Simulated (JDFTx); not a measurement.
An input for JDFTx (a modified build) (Zr2Au(001), CANDLE, water, 0.5 M NaCl; bohr, hartree) and the course of its log:

```
lattice \
  6.2367765127 0.0000000000 0.0000000000 \
  0.0000000000 6.2367765127 0.0000000000 \
  0.0000000000 0.0000000000 48.1880161780
coords-type Lattice
ion Au 0.5000000000 0.5000000000 -0.1142250000 0
ion Au 0.0000000000 0.0000000000 0.1142250000 0
ion Zr 0.0000000000 0.0000000000 -0.1845086859 0
ion Zr 0.0000000000 0.0000000000 -0.0412580700 0
ion Zr 0.5000000000 0.5000000000 0.0412580700 0
ion Zr 0.5000000000 0.5000000000 0.1845086859 0
ion-species pseudo/au_pbe_v1.upf
ion-species pseudo/zr_pbe_v1.upf
elec-cutoff 20 100
elec-ex-corr gga-PBE
coulomb-interaction Slab 001
coulomb-truncation-embed 0 0 0
kpoint-folding 6 6 1
elec-smearing Fermi 0.01
elec-n-bands 47
target-mu -0.093343
electronic-scf nIterations 100 energyDiffThreshold 1e-07
fluid LinearPCM
pcm-variant CANDLE
fluid-solvent H2O
fluid-cation Na+ 0.5
fluid-anion Cl- 0.5
fluid-minimize nIterations 400 knormThreshold 1e-12
wavefunction read f0.wfns
elec-initial-eigenvals f0.eigenvals
elec-initial-fillings read f0.fillings
fluid-initial-state f0.fluidState
dump-name f0_u0.$VAR
dump End State Ecomponents EigStats BandEigs Forces ElecDensity IonicPositions Fillings Kpoints Dtot FluidDebug BoundCharge FluidDensity
```

```
[one cycle in 5 is shown, and the last three; fluid-solver lines are left out]
	FillingsUpdate:  mu: -0.093343000  nElectrons: 77.047835
SCF: Cycle:  0   G: -240.626127114185465   dG: +1.102e+01   |Residual|: 2.909e-01   |deigs|: 6.606e-08
	FillingsUpdate:  mu: -0.093343000  nElectrons: 73.143689
SCF: Cycle:  5   G: -249.459183648763513   dG: +2.034e+00   |Residual|: 1.134e-01   |deigs|: 1.149e-02
	FillingsUpdate:  mu: -0.093343000  nElectrons: 74.918898
SCF: Cycle: 10   G: -246.293850710662042   dG: -9.823e-01   |Residual|: 1.904e-01   |deigs|: 1.833e-03
	FillingsUpdate:  mu: -0.093343000  nElectrons: 75.124353
SCF: Cycle: 15   G: -245.369451994435337   dG: -3.595e+00   |Residual|: 2.068e-01   |deigs|: 5.161e-03
	FillingsUpdate:  mu: -0.093343000  nElectrons: 70.434711
SCF: Cycle: 20   G: -251.534263795530762   dG: -7.571e-03   |Residual|: 3.426e-02   |deigs|: 3.727e-04
	FillingsUpdate:  mu: -0.093343000  nElectrons: 70.583040
SCF: Cycle: 25   G: -251.578704488518298   dG: +2.684e-02   |Residual|: 3.083e-02   |deigs|: 2.781e-03
	FillingsUpdate:  mu: -0.093343000  nElectrons: 70.847688
SCF: Cycle: 30   G: -251.551647414118889   dG: -4.611e-04   |Residual|: 4.306e-02   |deigs|: 6.160e-03
	FillingsUpdate:  mu: -0.093343000  nElectrons: 70.387686
SCF: Cycle: 35   G: -251.630489285976040   dG: -5.226e-02   |Residual|: 1.724e-02   |deigs|: 1.523e-03
	FillingsUpdate:  mu: -0.093343000  nElectrons: 69.572767
SCF: Cycle: 40   G: -251.599166662655307   dG: +2.574e-02   |Residual|: 1.658e-02   |deigs|: 2.789e-03
	FillingsUpdate:  mu: -0.093343000  nElectrons: 65.538614
SCF: Cycle: 45   G: -245.738091618492945   dG: +2.126e+00   |Residual|: 1.719e-01   |deigs|: 4.130e-03
	FillingsUpdate:  mu: -0.093343000  nElectrons: 70.249933
SCF: Cycle: 50   G: -251.635433455364279   dG: -4.139e-03   |Residual|: 2.044e-02   |deigs|: 4.996e-04
	FillingsUpdate:  mu: -0.093343000  nElectrons: 71.148246
SCF: Cycle: 55   G: -251.354666657636841   dG: +2.248e-01   |Residual|: 7.000e-02   |deigs|: 3.385e-03
	FillingsUpdate:  mu: -0.093343000  nElectrons: 68.268313
SCF: Cycle: 60   G: -250.935840648149821   dG: +4.543e-01   |Residual|: 5.420e-02   |deigs|: 2.965e-03
	FillingsUpdate:  mu: -0.093343000  nElectrons: 66.380365
SCF: Cycle: 65   G: -246.924199468717688   dG: +1.081e+00   |Residual|: 1.438e-01   |deigs|: 3.784e-03
	FillingsUpdate:  mu: -0.093343000  nElectrons: 62.673068
SCF: Cycle: 70   G: -230.754827528028585   dG: +1.447e+01   |Residual|: 2.969e-01   |deigs|: 1.803e-02
	FillingsUpdate:  mu: -0.093343000  nElectrons: 69.249603
SCF: Cycle: 75   G: -251.501132655535372   dG: -6.869e-01   |Residual|: 2.407e-02   |deigs|: 4.461e-03
	FillingsUpdate:  mu: -0.093343000  nElectrons: 74.251712
SCF: Cycle: 80   G: -247.428369073257244   dG: +1.232e+00   |Residual|: 1.952e-01   |deigs|: 3.487e-03
	FillingsUpdate:  mu: -0.093343000  nElectrons: 64.508822
SCF: Cycle: 85   G: -242.224776502403245   dG: -4.300e-01   |Residual|: 2.105e-01   |deigs|: 9.920e-04
	FillingsUpdate:  mu: -0.093343000  nElectrons: 65.186510
SCF: Cycle: 90   G: -242.214318557471728   dG: +4.503e+00   |Residual|: 2.005e-01   |deigs|: 6.766e-03
	FillingsUpdate:  mu: -0.093343000  nElectrons: 71.393854
SCF: Cycle: 95   G: -251.298631092636839   dG: -2.507e+00   |Residual|: 6.723e-02   |deigs|: 1.158e-02
	FillingsUpdate:  mu: -0.093343000  nElectrons: 75.224446
SCF: Cycle: 97   G: -245.446772063695335   dG: +1.087e+00   |Residual|: 2.319e-01   |deigs|: 2.607e-03
	FillingsUpdate:  mu: -0.093343000  nElectrons: 75.024900
SCF: Cycle: 98   G: -245.821952173293141   dG: -3.752e-01   |Residual|: 2.246e-01   |deigs|: 8.477e-04
	FillingsUpdate:  mu: -0.093343000  nElectrons: 74.039439
SCF: Cycle: 99   G: -247.892189393006674   dG: -2.070e+00   |Residual|: 1.874e-01   |deigs|: 4.658e-03
SCF: None of the convergence criteria satisfied after 100 iterations.
IonicMinimize: Iter:   0  G: -247.892189393006674  |grad|_K:  0.000e+00
IonicMinimize: Converged (|grad|_K<1.000000e-04).
```

This run gave no converged result. The electronic loop ended without meeting its threshold, so the last energy, electron count and forces aren't results.
